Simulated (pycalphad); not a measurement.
CALPHAD calculation (pycalphad, COST 507 light-alloy database (1999)), 1 atm. These are 1990s assessments: newer ones move some temperatures and phases. Amounts are mole fractions of atoms.

Problem. Give the equilibrium state of Al-7.36Zn-1.11Sn (at.%) at 420 K.

Solution. FCC_A1, fraction 0.946, with 3.3 Zn, <0.01 Sn at.%; HCP_ZN, fraction 0.043, with 99.70 Zn, 0.02 Sn at.%; BCT_A5, fraction 0.011, with 0.44 Zn, 99.24 Sn at.%.

Problem. Give the equilibrium state of Al-7.36Zn-1.11Sn (at.%) at 860 K.

Solution. FCC_A1, fraction 0.786, with 5.2 Zn, 0.06 Sn at.%; LIQUID, fraction 0.214, with 15.2 Zn, 5.0 Sn at.%.

FCC_A1 is fcc; HCP_ZN is hcp (Zn); BCT_A5 is bct (Sn).
